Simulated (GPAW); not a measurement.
# Work function of O/Al(100) at several levels

How far do functional and basis move the work function of O/Al(100)?

Program: GPAW 26.7.0. Level of theory: GPAW, PAW setups; slab in vacuum, relaxation, in the first sound run; inputs show where later runs differ. Results are calculated unless marked as measured.

This is a report of a sequence of runs, with most program output left out.

### 1. Set-up

The cell holds 5 atoms: 4 Al and 1 O. Its edges and angles: a = 2.864 Å, b = 2.864 Å, c = 22.575 Å, α = 90.0°, β = 90.0°, γ = 90.0°. Vacuum lies along c.

As a file:

```
Al O
1.0
     2.86378    0.00000    0.00000
     0.00000    2.86378    0.00000
     0.00000    0.00000   22.57500
Al O
4 1
Direct
  0.50000 0.50000 0.35437
  0.00000 0.00000 0.44408
  0.50000 0.50000 0.53378
  0.00000 0.00000 0.62348
  0.50000 0.50000 0.64563
```

### 2. Relaxing the atoms

The atoms are relaxed first, since the surface dipole, and with it the work function, follows the positions of the outer layers. The lowest 2 atoms are held at bulk positions and keep their forces.

File run.py:

```python
import json
import numpy as np
from ase import Atoms
from ase.constraints import FixAtoms
from ase.optimize import BFGS
from gpaw import GPAW, PW

slab = Atoms(
    ['Al', 'Al', 'Al', 'Al', 'O'],
    positions=[
        [1.43189, 1.43189, 8.00000],
        [0.00000, 0.00000, 10.02500],
        [1.43189, 1.43189, 12.05000],
        [0.00000, 0.00000, 14.07500],
        [1.43189, 1.43189, 14.57500]],
    cell=[[2.86378, 0.0, 0.0], [0.0, 2.86378, 0.0], [0.0, 0.0, 22.575]],
    pbc=[True, True, False])

slab.calc = GPAW(mode=PW(500), xc='PBE', kpts={'size': (11, 11, 1), 'gamma': True},
                 occupations={'name': 'fermi-dirac', 'width': 0.1}, nbands='200%',
                 convergence={'density': 1e-05}, maxiter=200,
                 poissonsolver={'dipolelayer': 'xy'},
                 symmetry={'tolerance': 1e-3, 'extra_ids': [1, 1, 0, 0, 0]}, txt='slab.txt')
result = {}
slab.set_constraint(FixAtoms([0, 1]))
path = []
opt = BFGS(slab, maxstep=0.2)
opt.attach(lambda: path.append((slab.get_potential_energy(), slab.positions.tolist(), slab.get_forces().tolist())))
result['relaxed'] = bool(opt.run(fmax=0.03, steps=40))
result['path'] = path
energy = slab.get_potential_energy()
fermi = slab.calc.get_fermi_level()
v = slab.calc.get_electrostatic_potential().mean((0, 1)) - fermi
n = slab.calc.get_pseudo_density().mean((0, 1))
L = slab.cell[2, 2]
z = np.arange(len(v)) * L / len(v)
low, high = slab.positions[:, 2].min(), slab.positions[:, 2].max()
below, above = np.interp([low - 5.8, high + 5.8], z, v)
slopes = [np.interp(x, z, np.gradient(v, z)) for x in (low - 5.8, high + 5.8)]
eps = np.array([[slab.calc.get_eigenvalues(k, s) for k in range(len(slab.calc.get_ibz_k_points()))]
                for s in range(slab.calc.get_number_of_spins())]) - fermi
top, bottom = eps[eps < 0].max(), eps[eps > 0].min()
dipole = slab.get_dipole_moment()[2]
print(f'energy {energy:.4f} eV, Fermi level {fermi:.4f} eV, dipole {dipole:.5f} e A')
print(f'potential 5.8 A off the faces, from the Fermi level: lower {below:.4f} eV, upper {above:.4f} eV')
print(f'slope of the potential there: lower {slopes[0]:.5f}, upper {slopes[1]:.5f} eV/A')
print(f'nearest levels on the mesh: {top:.4f} and {bottom:.4f} eV')
print('magnetic moment', round(slab.get_magnetic_moment(), 3))
result.update(energy=energy, fermi=fermi, dipole=dipole, below=below, above=above, slopes=slopes, edges=[top, bottom],
              z=z.tolist(), v=v.tolist(), n=n.tolist(), positions=slab.positions.tolist(),
              forces=slab.get_forces(apply_constraint=False).tolist(), moments=slab.get_magnetic_moments().tolist())
json.dump(result, open('result.json', 'w'))
```

Started as:

```bash
> OMP_NUM_THREADS=1 OPENBLAS_NUM_THREADS=1 python run.py
```

Run time: 9.2 min. Hardware: 1 thread of Arm Neoverse V1, shared host; peak memory 0.22 GiB.

Step by step:

| step | energy less that of the first step (eV) | largest force (eV/Å) |
| --- | --- | --- |
| 1 | 0.0000 | 1.0007 |
| 2 | -0.0190 | 0.8787 |
| 3 | -0.0706 | 0.6851 |
| 4 | -0.0770 | 0.4690 |
| 5 | -0.0828 | 0.3058 |
| 6 | -0.0917 | 0.2477 |
| 7 | -0.0949 | 0.2105 |
| 8 | -0.0968 | 0.2332 |
| 9 | -0.0996 | 0.2809 |
| 10 | -0.1081 | 0.3455 |
| 11 | -0.1005 | 0.4319 |
| 12 | -0.1153 | 0.3302 |
| 13 | -0.0991 | 0.2764 |
| 14 | -0.1248 | 0.1528 |
| 15 | -0.1266 | 0.1420 |
| 16 | -0.1284 | 0.0770 |
| 17 | -0.1290 | 0.0014 |

The atoms that moved most (Å):

| atom | dx | dy | dz | length |
| --- | --- | --- | --- | --- |
| O5 | 0.000 | 0.000 | 0.321 | 0.321 |
| Al4 | 0.000 | 0.000 | 0.237 | 0.237 |
| Al3 | 0.000 | 0.000 | 0.014 | 0.014 |

Final coordinates:

```
Al O
1.0
     2.86378    0.00000    0.00000
     0.00000    2.86378    0.00000
     0.00000    0.00000   22.57500
Al O
4 1
Direct
  0.50000 0.50000 0.35437
  0.00000 0.00000 0.44408
  0.50000 0.50000 0.53441
  0.00000 0.00000 0.63397
  0.50000 0.50000 0.65983
```

Numbers from this step:

| Quantity | Value |
| --- | --- |
| dipole along the normal | 0.02219 e·Å |
| levels nearest the Fermi level on the mesh | -0.03654, 0.01483 eV from the Fermi level |
| upper work function | 3.920 eV |
| lower work function | 4.400 eV |

The electrostatic potential energy of an electron (without an applied field's), less the Fermi level, planar mean oscillates, so the rows of the table below give means over windows of 1 Å about each position, cut where the curve ends. Its maxima inside the range that stand out by 2 % of the span (Å: eV): 9.0: -1.89, 11.0: -1.77, 13.2: -0.684. Its minima: 8.0: -13.2, 10.1: -13.3, 12.0: -13.2, 14.8: -18.5.

Table of electrostatic potential energy of an electron (without an applied field's), less the Fermi level, planar mean by z; means over each step:

| z (Å) | electrostatic potential energy of an electron (without an applied field's), less the Fermi level, planar mean (eV) |
| --- | --- |
| 0 | 4.31 |
| 1 | 4.40 |
| 2 | 4.40 |
| 3 | 4.40 |
| 4 | 4.40 |
| 5 | 4.37 |
| 6 | 3.99 |
| 7 | -0.00856 |
| 8 | -10.4 |
| 9 | -3.39 |
| 10 | -10.6 |
| 11 | -3.30 |
| 12 | -10.4 |
| 13 | -2.40 |
| 14 | -10.5 |
| 15 | -11.9 |
| 16 | 2.68 |
| 17 | 3.86 |
| 18 | 3.91 |
| 19 | 3.92 |
| 20 | 3.92 |
| 21 | 3.92 |
| 22 | 3.95 |

The pseudo valence density, planar mean oscillates, so the rows of the table below give means over windows of 1 Å about each position, cut where the curve ends. Its maxima inside the range that stand out by 2 % of the span (Å: e/Å³): 7.5: 0.161, 9.4: 0.199, 10.7: 0.198, 14.9: 0.944. Its minima: 7.9: 0.131, 10.0: 0.132, 12.0: 0.127.

The pseudo valence density, planar mean by z; means over each step:

| z (Å) | pseudo valence density, planar mean (e/Å³) |
| --- | --- |
| 4 | 9.0e-5 |
| 5 | 0.00123 |
| 6 | 0.0146 |
| 7 | 0.0949 |
| 8 | 0.155 |
| 9 | 0.196 |
| 10 | 0.163 |
| 11 | 0.196 |
| 12 | 0.159 |
| 13 | 0.176 |
| 14 | 0.260 |
| 15 | 0.696 |
| 16 | 0.0802 |
| 17 | 0.00290 |
| 18 | 1.4e-4 |
| 19 | 1.0e-5 |

The relaxation lowered the energy of the cell by 0.129 eV (energies extrapolated to zero smearing; the optimiser's log prints free energies). The largest force left on a free atom is 0.0014 eV/Å.

### 3. Plane waves, PBE

With the geometry fixed, the planar mean of the potential gives the vacuum level on each side.

This step: GPAW, PAW setups; slab in vacuum (GPAW 26.7.0).

run.py, as its differences from that of step 2:

```diff
@@ -3,4 +3,2 @@
 from ase import Atoms
-from ase.constraints import FixAtoms
-from ase.optimize import BFGS
 from gpaw import GPAW, PW
@@ -12,5 +10,5 @@
         [0.00000, 0.00000, 10.02500],
-        [1.43189, 1.43189, 12.05000],
-        [0.00000, 0.00000, 14.07500],
-        [1.43189, 1.43189, 14.57500]],
+        [1.43189, 1.43189, 12.06437],
+        [-0.00000, 0.00000, 14.31180],
+        [1.43189, 1.43189, 14.89568]],
     cell=[[2.86378, 0.0, 0.0], [0.0, 2.86378, 0.0], [0.0, 0.0, 22.575]],
@@ -22,10 +20,4 @@
                  poissonsolver={'dipolelayer': 'xy'},
-                 symmetry={'tolerance': 1e-3, 'extra_ids': [1, 1, 0, 0, 0]}, txt='slab.txt')
+                 symmetry={'tolerance': 1e-3}, txt='slab.txt')
 result = {}
-slab.set_constraint(FixAtoms([0, 1]))
-path = []
-opt = BFGS(slab, maxstep=0.2)
-opt.attach(lambda: path.append((slab.get_potential_energy(), slab.positions.tolist(), slab.get_forces().tolist())))
-result['relaxed'] = bool(opt.run(fmax=0.03, steps=40))
-result['path'] = path
 energy = slab.get_potential_energy()
```

It took 31 s on 1 thread; peak memory 0.21 GiB.

This step gave:

* dipole along the normal: 0.02218 e·Å
* lower work function: 4.401 eV

Electrostatic potential energy of an electron (without an applied field's), less the Fermi level, planar mean against z:

| z (Å) | electrostatic potential energy of an electron (without an applied field's), less the Fermi level, planar mean (eV) |
| --- | --- |
| 0.0 | 4.16 |
| 0.5 | 4.40 |
| 1.0 | 4.40 |
| 1.5 | 4.40 |
| 2.0 | 4.40 |
| 2.5 | 4.40 |
| 3.0 | 4.40 |
| 3.5 | 4.40 |
| 4.0 | 4.40 |
| 4.5 | 4.39 |
| 5.0 | 4.38 |
| 5.5 | 4.31 |
| 6.0 | 4.08 |
| 6.5 | 3.27 |
| 7.0 | 0.694 |
| 7.5 | -6.00 |
| 8.0 | -13.2 |
| 8.5 | -6.43 |
| 9.0 | -1.92 |
| 9.5 | -6.05 |
| 10.0 | -13.2 |
| 10.5 | -6.90 |
| 11.0 | -1.79 |
| 11.5 | -5.38 |
| 12.0 | -13.0 |
| 12.5 | -7.32 |
| 13.0 | -1.08 |
| 13.5 | -2.53 |
| 14.0 | -11.0 |
| 14.5 | -16.8 |
| 15.0 | -14.8 |
| 15.5 | -0.247 |
| 16.0 | 3.11 |
| 16.5 | 3.74 |
| 17.0 | 3.88 |
| 17.5 | 3.91 |
| 18.0 | 3.91 |
| 18.5 | 3.92 |
| 19.0 | 3.92 |
| 19.5 | 3.92 |
| 20.0 | 3.92 |
| 20.5 | 3.92 |
| 21.0 | 3.92 |
| 21.5 | 3.92 |
| 22.0 | 3.92 |

The pseudo valence density, planar mean oscillates, so the rows of the table below give means over windows of 1 Å about each position, cut where the curve ends. Its maxima inside the range that stand out by 2 % of the span (Å: e/Å³): 7.5: 0.161, 9.4: 0.199, 10.7: 0.198, 14.9: 0.944. Its minima: 7.9: 0.131, 10.0: 0.132, 12.0: 0.127.

Pseudo valence density, planar mean against z; means over each step:

z (Å), pseudo valence density, planar mean (e/Å³) and a bar:
```
        4      0.000 
        5      0.001 
        6      0.015 #
        7      0.095 ####
        8      0.155 #######
        9      0.196 ########
       10      0.163 #######
       11      0.196 ########
       12      0.159 #######
       13      0.176 ########
       14      0.260 ###########
       15      0.696 ##############################
       16      0.080 ###
       17      0.003 
       18      0.000 
       19      0.000
```

Force by atom:

| atom | x (eV/Å) | y (eV/Å) | z (eV/Å) | size |
| --- | --- | --- | --- | --- |
| Al1 | 0.0000 | 0.0000 | -0.0607 | 0.0607 |
| Al2 | 0.0000 | 0.0000 | 0.0170 | 0.0170 |
| Al3 | 0.0000 | 0.0000 | 0.0015 | 0.0015 |
| Al4 | 0.0000 | 0.0000 | 0.0009 | 0.0009 |
| O5 | 0.0000 | 0.0000 | 0.0002 | 0.0002 |

The potential is flat to 6.1e-4 eV/Å where it is read, so the vacuum is wide enough.

### 4. Self-consistent run: xc = "revPBE"

The same geometry under revPBE, to see how far the functional moves the levels against the vacuum.

run.py, as its differences from that of step 3:

```diff
@@ -16,3 +16,3 @@
 
-slab.calc = GPAW(mode=PW(500), xc='PBE', kpts={'size': (11, 11, 1), 'gamma': True},
+slab.calc = GPAW(mode=PW(500), xc='revPBE', kpts={'size': (11, 11, 1), 'gamma': True},
                  occupations={'name': 'fermi-dirac', 'width': 0.1}, nbands='200%',
```

The job ended after 31 s (1 thread; peak memory 0.21 GiB).

This step gave:

| Quantity | Value |
| --- | --- |
| dipole along the normal | 0.02782 e·Å |
| levels nearest the Fermi level on the mesh | -0.009146, 0.007177 eV from the Fermi level |
| upper work function | 3.733 eV |
| lower work function | 4.338 eV |

The electrostatic potential energy of an electron (without an applied field's), less the Fermi level, planar mean oscillates, so the rows of the table below give means over windows of 1 Å about each position, cut where the curve ends. Its maxima inside the range that stand out by 2 % of the span (Å: eV): 9.0: -1.96, 11.0: -1.85, 13.2: -0.758. Its minima: 8.0: -13.3, 10.1: -13.4, 12.0: -13.3, 14.8: -18.6.

Electrostatic potential energy of an electron (without an applied field's), less the Fermi level, planar mean against z; means over each step:

| z (Å) | electrostatic potential energy of an electron (without an applied field's), less the Fermi level, planar mean (eV) |
| --- | --- |
| 0 | 4.22 |
| 1 | 4.34 |
| 2 | 4.34 |
| 3 | 4.34 |
| 4 | 4.34 |
| 5 | 4.31 |
| 6 | 3.93 |
| 7 | -0.0616 |
| 8 | -10.5 |
| 9 | -3.47 |
| 10 | -10.6 |
| 11 | -3.38 |
| 12 | -10.5 |
| 13 | -2.47 |
| 14 | -10.6 |
| 15 | -12.1 |
| 16 | 2.51 |
| 17 | 3.67 |
| 18 | 3.73 |
| 19 | 3.73 |
| 20 | 3.73 |
| 21 | 3.73 |
| 22 | 3.77 |

The pseudo valence density, planar mean oscillates, so the rows of the table below give means over windows of 1 Å about each position, cut where the curve ends. Its maxima inside the range that stand out by 2 % of the span (Å: e/Å³): 7.5: 0.161, 9.4: 0.199, 10.7: 0.198, 14.9: 0.943. Its minima: 7.9: 0.131, 10.0: 0.132, 12.0: 0.127.

Table of pseudo valence density, planar mean by z; means over each step:

| z (Å) | pseudo valence density, planar mean (e/Å³) |
| --- | --- |
| 4 | 9.0e-5 |
| 5 | 0.00120 |
| 6 | 0.0145 |
| 7 | 0.0952 |
| 8 | 0.154 |
| 9 | 0.197 |
| 10 | 0.163 |
| 11 | 0.196 |
| 12 | 0.159 |
| 13 | 0.176 |
| 14 | 0.260 |
| 15 | 0.696 |
| 16 | 0.0800 |
| 17 | 0.00286 |
| 18 | 1.5e-4 |
| 19 | 1.1e-5 |

Force by atom:

| atom | x (eV/Å) | y (eV/Å) | z (eV/Å) | size |
| --- | --- | --- | --- | --- |
| Al1 | 0.000 | 0.000 | -0.121 | 0.121 |
| Al2 | 0.000 | 0.000 | 0.018 | 0.018 |
| Al3 | 0.000 | 0.000 | 0.007 | 0.007 |
| Al4 | 0.000 | 0.000 | -0.114 | 0.114 |
| O5 | 0.000 | 0.000 | 0.157 | 0.157 |

The upper face's work function is 3.733 eV, against 3.920 eV in the first plane-wave PBE run at this geometry.

### 5. Self-consistent run: xc = "RPBE"

The same geometry under RPBE, to see how far the functional moves the levels against the vacuum.

run.py, as its differences from that of step 4:

```diff
@@ -16,3 +16,3 @@
 
-slab.calc = GPAW(mode=PW(500), xc='revPBE', kpts={'size': (11, 11, 1), 'gamma': True},
+slab.calc = GPAW(mode=PW(500), xc='RPBE', kpts={'size': (11, 11, 1), 'gamma': True},
                  occupations={'name': 'fermi-dirac', 'width': 0.1}, nbands='200%',
```

It took 34 s on 1 thread; peak memory 0.21 GiB.

Numbers from this step:

- dipole along the normal: 0.02831 e·Å
- levels nearest the Fermi level on the mesh: -0.002912, 0.005885 eV from the Fermi level
- upper work function: 3.721 eV
- lower work function: 4.337 eV

The upper face's work function is 3.721 eV, against 3.920 eV in the first plane-wave PBE run at this geometry.

### 6. Self-consistent run: xc = "vdW-DF2"

The same geometry under vdW-DF2, to see how far the functional moves the levels against the vacuum (the van der Waals functionals take revPBE setups).

run.py, as its differences from that of step 5:

```diff
@@ -16,3 +16,3 @@
 
-slab.calc = GPAW(mode=PW(500), xc='RPBE', kpts={'size': (11, 11, 1), 'gamma': True},
+slab.calc = GPAW(mode=PW(500), xc='vdW-DF2', kpts={'size': (11, 11, 1), 'gamma': True},
                  occupations={'name': 'fermi-dirac', 'width': 0.1}, nbands='200%',
```

It took 70 s on 1 thread; peak memory 0.35 GiB.

This step gave:

```yaml
dipole_along_the_normal: 0.005295 e·Å
levels_nearest_the_fermi_level_on_the_mesh: -0.04255, 0.009083 eV from the Fermi level
upper_work_function: 4.455 eV
lower_work_function: 4.563 eV
```

The electrostatic potential energy of an electron (without an applied field's), less the Fermi level, planar mean oscillates, so the rows of the table below give means over windows of 1 Å about each position, cut where the curve ends. Its maxima inside the range that stand out by 2 % of the span (Å: eV): 9.0: -1.89, 11.0: -1.77, 13.2: -0.726. Its minima: 8.0: -13.1, 10.1: -13.2, 12.0: -13.2, 14.8: -18.2.

The electrostatic potential energy of an electron (without an applied field's), less the Fermi level, planar mean by z; means over each step:

z (Å), electrostatic potential energy of an electron (without an applied field's), less the Fermi level, planar mean (eV) and a bar from the least value:
```
        0        4.5 ##############################
        1        4.6 ##############################
        2        4.6 ##############################
        3        4.6 ##############################
        4        4.6 ##############################
        5        4.5 ##############################
        6        4.1 #############################
        7        0.0 ######################
        8      -10.3 ###
        9       -3.4 ###############
       10      -10.5 ##
       11       -3.3 ###############
       12      -10.4 ##
       13       -2.4 #################
       14      -10.5 ##
       15      -11.7 
       16        3.1 ###########################
       17        4.4 ##############################
       18        4.4 ##############################
       19        4.5 ##############################
       20        4.5 ##############################
       21        4.5 ##############################
       22        4.5 ##############################
```

The upper face's work function is 4.455 eV, against 3.920 eV in the first plane-wave PBE run at this geometry.

### 7. OptPBE vdW: xc = "optPBE-vdW"

The same geometry under optPBE-vdW, to see how far the functional moves the levels against the vacuum (the van der Waals functionals take revPBE setups).

run.py, as its differences from that of step 6:

```diff
@@ -16,3 +16,3 @@
 
-slab.calc = GPAW(mode=PW(500), xc='vdW-DF2', kpts={'size': (11, 11, 1), 'gamma': True},
+slab.calc = GPAW(mode=PW(500), xc='optPBE-vdW', kpts={'size': (11, 11, 1), 'gamma': True},
                  occupations={'name': 'fermi-dirac', 'width': 0.1}, nbands='200%',
```

Elapsed: 40 s, on 1 thread; peak memory 0.35 GiB.

This step gave:

- dipole along the normal: 0.01851 e·Å
- levels nearest the Fermi level on the mesh: -0.02708, 0.003415 eV from the Fermi level
- upper work function: 4.128 eV
- lower work function: 4.527 eV

The upper face's work function is 4.128 eV, against 3.920 eV in the first plane-wave PBE run at this geometry.

### 8. Self-consistent run: xc = "LDA"

The same geometry under LDA, to see how far the functional moves the levels against the vacuum.

run.py, as its differences from that of step 7:

```diff
@@ -16,3 +16,3 @@
 
-slab.calc = GPAW(mode=PW(500), xc='optPBE-vdW', kpts={'size': (11, 11, 1), 'gamma': True},
+slab.calc = GPAW(mode=PW(500), xc='LDA', kpts={'size': (11, 11, 1), 'gamma': True},
                  occupations={'name': 'fermi-dirac', 'width': 0.1}, nbands='200%',
```

Run time: 30 s. Hardware: 1 thread; peak memory 0.21 GiB.

This step gave:

```yaml
dipole_along_the_normal: 0.01157 e·Å
levels_nearest_the_fermi_level_on_the_mesh: -0.05346, 0.02620 eV from the Fermi level
upper_work_function: 4.301 eV
lower_work_function: 4.547 eV
```

The electrostatic potential energy of an electron (without an applied field's), less the Fermi level, planar mean oscillates, so the rows of the table below give means over windows of 1 Å about each position, cut where the curve ends. Its maxima inside the range that stand out by 2 % of the span (Å: eV): 9.0: -1.70, 11.0: -1.58, 13.2: -0.485. Its minima: 8.0: -13.0, 10.1: -13.1, 12.0: -13.0, 14.8: -18.1.

Electrostatic potential energy of an electron (without an applied field's), less the Fermi level, planar mean against z; means over each step:

| z (Å) | electrostatic potential energy of an electron (without an applied field's), less the Fermi level, planar mean (eV) |
| --- | --- |
| 0 | 4.50 |
| 1 | 4.55 |
| 2 | 4.55 |
| 3 | 4.55 |
| 4 | 4.55 |
| 5 | 4.52 |
| 6 | 4.12 |
| 7 | 0.130 |
| 8 | -10.2 |
| 9 | -3.19 |
| 10 | -10.3 |
| 11 | -3.10 |
| 12 | -10.2 |
| 13 | -2.19 |
| 14 | -10.2 |
| 15 | -11.6 |
| 16 | 3.06 |
| 17 | 4.24 |
| 18 | 4.30 |
| 19 | 4.30 |
| 20 | 4.30 |
| 21 | 4.30 |
| 22 | 4.32 |

The upper face's work function is 4.301 eV, against 3.920 eV in the first plane-wave PBE run at this geometry.

### 9. Real-space grid: mode = "fd"

A real-space grid is a second complete basis, so it checks the plane-wave result.

run.py, as its differences from that of step 8:

```diff
@@ -3,3 +3,3 @@
 from ase import Atoms
-from gpaw import GPAW, PW
+from gpaw import GPAW
 
@@ -16,3 +16,3 @@
 
-slab.calc = GPAW(mode=PW(500), xc='LDA', kpts={'size': (11, 11, 1), 'gamma': True},
+slab.calc = GPAW(mode='fd', h=0.18, xc='PBE', kpts={'size': (11, 11, 1), 'gamma': True},
                  occupations={'name': 'fermi-dirac', 'width': 0.1}, nbands='200%',
```

Elapsed: 98 s, on 1 thread; peak memory 0.47 GiB.

This step gave:

| Item | Value |
| --- | --- |
| dipole along the normal | 0.02246 e·Å |
| levels nearest the Fermi level on the mesh | -0.02422, 0.01342 eV from the Fermi level |
| upper work function | 3.906 eV |
| lower work function | 4.401 eV |

The upper face's work function is 3.906 eV, against 3.920 eV in the first plane-wave PBE run at this geometry.

(Continued in part 2 of 2.)

[Logs are printed without paths, hosts, clocks, repeated set-up lines and the standing remarks that a program may print on its own settings, such as how far it seeks lower states.]

[Hosts, paths, dates, database ids (printed as entryN), source tags and the programs' standing remarks are cut or masked in the printed files.]
